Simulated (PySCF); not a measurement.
Gas-phase reaction: CrO2F2 + O3 = CrO3 + 2 FO

Method: PySCF energies plus ideal-gas RRHO corrections (1 bar). † marks an energy on the PBE0/def2-TZVP geometry and frequencies. Open shells (unrestricted): FO (multiplicity 2); the rest are closed-shell singlets. Spin-orbit splitting is ignored; it lowers the true energy and changes the entropy of FO. B3LYP is the form with VWN-RPA correlation. Strong static correlation: O3, CrO3.

r2SCAN/def2-TZVP† gives ΔH°(298 K) = 622 kJ.

### Question
What do ωB97M-V/def2-TZVP†, B3LYP/def2-TZVP†, BLYP/def2-TZVP† give?

### Answer
ωB97M-V/def2-TZVP†: 583 kJ; B3LYP/def2-TZVP†: 579 kJ; BLYP/def2-TZVP†: 606 kJ. For scale, ΔH°(298 K) is 622 kJ at this level, 583 kJ at ωB97M-V/def2-TZVP†, and runs from 319 to 983 kJ over the 20 levels computed.
